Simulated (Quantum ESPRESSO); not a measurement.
## Rb₂LiScF₆: field gradients at the nuclei

```xyz
10
Lattice="0.0000 4.2335 4.2335 4.2335 0.0000 4.2335 4.2335 4.2335 0.0000" Properties=species:S:1:pos:R:3 pbc="T T T"
Rb     2.1168     2.1168     2.1168
Rb     6.3503     6.3503     6.3503
Li     4.2335     4.2335     4.2335
Sc     0.0000     0.0000     0.0000
F      4.2335     4.2335     2.0482
F      4.2335     4.2335     6.4189
F      2.0482     4.2335     4.2335
F      6.4189     4.2335     4.2335
F      4.2335     2.0482     4.2335
F      4.2335     6.4189     4.2335
```
Geometry: a computed entry of the Materials Project; it was not checked against measured cells. It is Rb2LiScF6 in Fm-3m; whether this form has been observed was not checked. Stability against distortions was not tested. The run has no spin polarisation.

Convention: |Vzz| is the largest principal value, η_Q = (Vxx − Vyy)/Vzz, |C_Q| = |eQVzz/h|. Cores are frozen. Against all-electron runs on small test molecules, this scheme's |Vzz| missed by −6 to +4 % (−29 % in KF) on F.

Quadrupole moments taken as inputs (sizes, barn, from the tables of PySCF and pymatgen): ⁸⁵Rb 0.276, ⁷Li 0.0401, ⁴⁵Sc 0.22.

What do the calculations give at each independent site (field gradients by a PBE PAW density (pw.x of a modified build of Quantum ESPRESSO, JTH datasets) with the all-electron reconstruction of Petrilli and co-workers, 22.5 Ha, k-mesh 5×5×5 through Γ)?


```tsv
site	site symmetry	Vzz (a.u.)	η_Q	∣C_Q∣ (MHz)
Rb (atoms 1, 2)	-43m	0	–	0 (⁸⁵Rb)
Li (atom 3)	m-3m	0	–	0 (⁷Li)
Sc (atom 4)	m-3m	0	–	0 (⁴⁵Sc)
F (atoms 5, 6, 7, 8, 9, 10)	4mm	0.363	0.00	–
```
